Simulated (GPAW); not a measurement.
# 1 ML Fe on Ag(001), 3 substrate layers: which magnetic order is lowest, part 2 of 2

A self-consistent run ends on one state, which hangs on the start. Several orders of 1 ML Fe on Ag(001), 3 substrate layers are started in GPAW and their energies compared.

GPAW 26.7.0; PBE; plane waves with GPAW's PAW setups, scalar-relativistic.

So far, largest spin moment in the augmentation sphere (μB): step 2 (order 1, typed as ferro +) 2.96; step 3 (run 2 (antiferro q=(1/2,1/2,0) +-)) 2.95.

### Step 4. Order 3, typed as antiferro q=(0,1/2,0) +-

Another pattern of signs weighs the neighbour shells otherwise.

This order needs a doubled cell of 8 atoms. Its mesh is chosen so that both cells sample the same points.

order3.py reads:

```python
import json
import numpy as np
from ase import Atoms
from ase.parallel import paropen, parprint
from gpaw import GPAW

atoms = Atoms(['Ag', 'Ag', 'Ag', 'Ag', 'Ag', 'Ag', 'Fe', 'Fe'],
    cell=[[2.888885, 0.0, 0.0],
         [0.0, 5.77777, 0.0],
         [0.0, 0.0, 19.857838]],
    scaled_positions=[[0.0, 0.0, 0.352506],
         [0.0, 0.5, 0.352506],
         [0.5, 0.25, 0.455374],
         [0.5, 0.75, 0.455374],
         [0.0, 0.0, 0.558243],
         [0.0, 0.5, 0.558243],
         [0.5, 0.25, 0.647494],
         [0.5, 0.75, 0.647494]],
    pbc=True,
    magmoms=[0.0, 0.0, 0.0, 0.0, 0.0, 0.0, 2.8, -2.8])
atoms.calc = GPAW(mode={'name': 'pw', 'ecut': 500},
    xc='PBE',
    kpts={'size': (12, 6, 1), 'gamma': True},
    occupations={'name': 'fermi-dirac', 'width': 0.05},
    convergence={'density': 1e-05, 'energy': 1e-05},
    maxiter=250,
    symmetry={'tolerance': 1e-4},
    txt='order3.txt')
e = atoms.get_potential_energy(force_consistent=True)
res = {'free_energy': e, 'energy_sigma0': atoms.get_potential_energy(), 'fermi_energy': atoms.calc.get_fermi_level()}
res['moments'] = atoms.get_magnetic_moments().tolist()
res['total'] = atoms.get_magnetic_moment()
parprint('site moments (muB):', np.round(res['moments'], 3))
parprint(f"total moment: {res['total']:.3f} muB")
parprint(f'free energy: {e:.6f} eV')
atoms.calc.write('order3.gpw')
with paropen('results.json', 'w') as f:
    json.dump(res, f)
```

On the command line:

```bash
$ OMP_NUM_THREADS=1 mpirun -n 4 gpaw python order3.py > order3.log
```

Numbers of over 12 decimals in the logs are rounded to 6 here.

The log of the run:

```text
site moments (muB): [ 0.000e+00  0.000e+00  1.000e-03 -1.000e-03  0.000e+00  0.000e+00
  2.937e+00 -2.938e+00]
total moment: 0.000 muB
free energy: -30.279922 eV

--- order3.txt ---
Input parameters:
  mode=PW(ecut=500),
  convergence={'density': 1e-05, 'energy': 1e-05},
  kpts=MonkhorstPack(size=(12, 6, 1), gamma=True),
  maxiter=250,
  occupations=Occupations(name='fermi-dirac', width=0.05),
[...]
|         56 |        -0.767 |     1.000 |        -0.767 |     1.000 |
[...]
|         66 |         2.333 |     0.000 |         2.333 |     0.000 |
|         67 |         3.723 |     0.000 |         3.723 |     0.000 |
|         68 |         3.877 |     0.000 |         3.877 |     0.000 |
|        ... |               |           |               |           |
|         74 |         7.882 |     0.000 |         7.882 |     0.000 |

No gap
No difference between direct/indirect transitions

[key lines of the parts left out:]
Free energy:     -30.279922
Converged in 34 steps
dipole moment: (-36.133596, -36.133630, 0.029512)  # |e|*Ang
Fermi level: 0.792
```

Elapsed: 8.8 min, on 4 MPI ranks of Arm Neoverse V1, shared host; peak memory 1.8 GiB.

Spin moment in the augmentation sphere by atom:

```tsv
atom	spin moment in the augmentation sphere (μB)
Ag1	0.00
Ag2	0.00
Ag3	0.00
Ag4	0.00
Ag5	0.00
Ag6	0.00
Fe7	2.94
Fe8	-2.94
```

Read from the output:

```
magnetization : 0 μB
final state   : antiferromagnetic
```

It lies 140 meV a seeded atom over the first start, and its largest moment is 2.94 μB against 2.96 μB.

### Step 5. Order 4, typed as no spin polarisation

A run without seeds gives the energy of the state without moments.

nospin.py reads:

```python
import json
import numpy as np
from ase import Atoms
from ase.parallel import paropen, parprint
from gpaw import GPAW

atoms = Atoms(['Ag', 'Ag', 'Ag', 'Fe'],
    cell=[[2.888885, 0.0, 0.0],
         [0.0, 2.888885, 0.0],
         [0.0, 0.0, 19.857838]],
    scaled_positions=[[0.0, 0.0, 0.352506],
         [0.5, 0.5, 0.455374],
         [0.0, 0.0, 0.558243],
         [0.5, 0.5, 0.647494]],
    pbc=True)
atoms.calc = GPAW(mode={'name': 'pw', 'ecut': 500},
    xc='PBE',
    kpts={'size': (12, 12, 1), 'gamma': True},
    occupations={'name': 'fermi-dirac', 'width': 0.05},
    convergence={'density': 1e-05, 'energy': 1e-05},
    maxiter=250,
    symmetry={'tolerance': 1e-4},
    txt='nospin.txt')
e = atoms.get_potential_energy(force_consistent=True)
res = {'free_energy': e, 'energy_sigma0': atoms.get_potential_energy(), 'fermi_energy': atoms.calc.get_fermi_level()}
parprint(f'free energy: {e:.6f} eV')
atoms.calc.write('nospin.gpw')
with paropen('results.json', 'w') as f:
    json.dump(res, f)
```

On the command line:

```bash
$ OMP_NUM_THREADS=1 mpirun -n 4 gpaw python nospin.py > nospin.log
```

The log of the run:

```text
free energy: -14.024351 eV

--- nospin.txt ---
Input parameters:
  mode=PW(ecut=500),
  convergence={'density': 1e-05, 'energy': 1e-05},
  kpts=MonkhorstPack(size=(12, 12, 1), gamma=True),
  maxiter=250,
  occupations=Occupations(name='fermi-dirac', width=0.05),
  symmetry=Symmetry(tolerance=0.0001),
  xc=XC(name='PBE')

Diagonalizing LCAO Hamiltonian
Converting LCAO to pw mode
   .------.
  /|      |
 * |      |
[...]
|        ... |               |           |
|         21 |        -3.108 |     2.000 |
|         22 |        -2.775 |     2.000 |
|         23 |        -2.480 |     2.000 |
|         24 |        -2.480 |     2.000 |
[...]
|         34 |         4.802 |     0.000 |
|         35 |         5.152 |     0.000 |
|         36 |         6.706 |     0.000 |
|        ... |               |           |
|         39 |        10.954 |     0.000 |

No gap
No difference between direct/indirect transitions

[key lines of the parts left out:]
Free energy:     -14.024351
Converged in 17 steps
dipole moment: (-18.059361, -18.059361, -0.036861)  # |e|*Ang
Fermi level: 0.550
```

The job ended after 30 s (4 MPI ranks; peak memory 0.86 GiB).

Numbers from this step:

| Quantity | Value |
| --- | --- |
| final state | non-magnetic (no spin polarisation) |

It lies 1255 meV a seeded atom over the first start.

### Step 6. The states side by side

These are free energies at a smearing of 0.05 eV, so its entropy term is in the differences. They are divided by the number of seeded atoms, so that cells of unlike size compare. Wavevectors q in the names are fractions of the reciprocal vectors of the first run's cell.

Orders:

```tsv
start	final state	typed order kept	energy over the lowest (meV a seeded atom)	largest site moment (μB)	net moment (μB a primitive cell)	mesh matched	CPU time (s)
ferro +	ferromagnetic	yes	0	2.958	3.017	yes	272.4
antiferro q=(1/2,1/2,0) +-	antiferromagnetic	yes	202.3	2.952	0	yes	2426
antiferro q=(0,1/2,0) +-	antiferromagnetic	yes	139.6	2.938	0	yes	2103
no spin polarisation	non-magnetic	-	1255	0	0	yes	120.7
```

### Step 7. Outcome

| Property | Result |
| --- | --- |
| lowest state found | ferromagnetic (typed ferro +) |
| largest site moment | 2.96 μB |
| next state | antiferromagnetic, 140 meV a seeded atom higher |
| energy gained by spin polarisation | 1255 meV a seeded atom |

The lowest state found is ferromagnetic, reached from the start ferro +, with moments up to 2.96 μB. The next state costs 140 meV a seeded atom. Only 4 starts are shown; other collinear patterns, canted and longer-period orders are not.

[Logs and program files are shortened in this print: banners, set-up blocks, solver, clock and traceback lines can be left out without a mark of their own.]

[Logs are printed without paths, hosts, clocks, repeated set-up lines and the standing remarks that a program may print on its own settings, such as how far it seeks lower states.]

[Hosts, paths, dates, database ids (printed as entryN), source tags and the programs' standing remarks are cut or masked in the printed files.]

[Where a cell is said to come from a database of computed structures, the database is the Materials Project.]
